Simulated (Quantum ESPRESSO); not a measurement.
Quantum ESPRESSO 7.5, DFT, PBE, plane waves, PseudoDojo 0.5 standard norm-conserving PBE (local tails restored to the Coulomb form): rock-salt MgO, atoms displaced (Mg8O8), 16 atoms. Basis and mesh were picked for this test and aren't claimed converged.

```yaml
cell: 5.96, 5.96, 5.96 Å; 60, 60, 60°
distance_to_the_nearest_atom: 1.79 to 2.04 Å
task: scf
k mesh: 3×3×3
ecutwfc: 84 Ry
ecutrho: 336 Ry
occupations: fixed
conv_thr: 1.6e-08 Ry
tprnfor: true
tstress: false
k-point pools (-nk): 8
diagonalization: david (default)
k-points computed: 14
bands: 64
electrons: 128
G-vectors of the density: 105083
FFT grid: 72×72×72
```

Settings of this run: mixing_mode = TF, mixing_beta = 0.1, mixing_ndim = 8; 8 ranks.

| SCF iteration | band solver's avg # of iterations (first pass) | estimated scf accuracy (Ry) |
|---|---|---|
| 1 | 2.0 | 3.50637058 |
| 2 | 1.0 | 2.50528451 |
| 3 | 2.0 | 0.20428273 |
| 4 | 3.0 | 0.79427427 |
| 5 | 3.0 | 0.00773591 |
| 6 | 2.0 | 0.01129867 |
| 7 | 3.0 | 0.12873657 |
| 8 | 3.0 | 0.00767761 |
| 9 | 2.0 | 0.00167130 |
| 10 | 2.0 | 0.00209335 |
| 11 | 2.0 | 0.00025649 |
| 12 | 1.0 | 0.00015357 |
| 13 | 3.0 | 0.00025327 |
| 14 | 2.0 | 0.00010497 |
| 15 | 1.0 | 0.00012848 |
| 16 | 2.0 | 0.00003788 |
| 17 | 2.1 | 0.00000807 |
| 18 | 2.0 | 0.00000074 |
| 19 | 3.1 | 0.00000675 |
| 20 | 3.0 | 0.00000070 |
| 21 | 1.0 | 0.00000047 |
| 22 | 2.0 | 0.00000007 |
| 23 | 2.3 | 0.00000015 |
| 24 | 2.0 | 0.00000021 |
| 25 | 3.0 | 0.00000001 |

It converged after 25 SCF iterations.

**Question.** The cycle is slow. Which setting should be changed?

**Answer.** One answer among several that fit: mixing_beta = 1 (12 SCF iterations) or mixing_beta = 0.7 (13 SCF iterations), all else kept. The other changes of this size gave: mixing_beta = 0.4 (14); mixing_mode = plain (17); mixing_beta = 0.2 (19); mixing_mode = local-TF (21). The first change moves the result by: energy under 0.001 meV/atom, forces (largest component) 0.42 meV/Å. Counts are of single runs.
